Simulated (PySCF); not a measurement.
Input for PySCF: R-M06-2X/6-31G* on C4H8 (SMILES C=CCC), a point of a torsion scan.

```python
from pyscf import gto, scf, dft, mp
from pyscf.data.elements import chemcore

mol = gto.M(
    atom='''
    C     0.40008787    1.48813369   -1.35514591
    C     0.68793055    0.52661386   -0.49778783
    C    -0.08808024    0.25425111    0.76022669
    C    -1.55088847   -0.08489560    0.47156832
    H    -0.41330764    2.17555414   -1.18933882
    H     0.97214372    1.64069329   -2.25440113
    H     1.51511345   -0.14054063   -0.70186337
    H     0.37265722   -0.57093877    1.30526345
    H    -0.05433080    1.13849454    1.40338232
    H    -2.08168927   -0.28809206    1.39903146
    H    -1.61698404   -0.96489279   -0.16467173
    H    -2.04368541    0.74028631   -0.03495289
    ''',
    basis='6-31g*',
    cart=True,
    charge=0, spin=0, verbose=3, max_memory=1800)
mf = dft.RKS(mol, xc='m062x')
mf.conv_tol = 1e-8
mf.max_cycle = 100
mf.kernel()
if not mf.converged:
    mf = mf.newton().run(mf.mo_coeff, mf.mo_occ)
```

Predict the final total energy.

-157.1232 hartree.
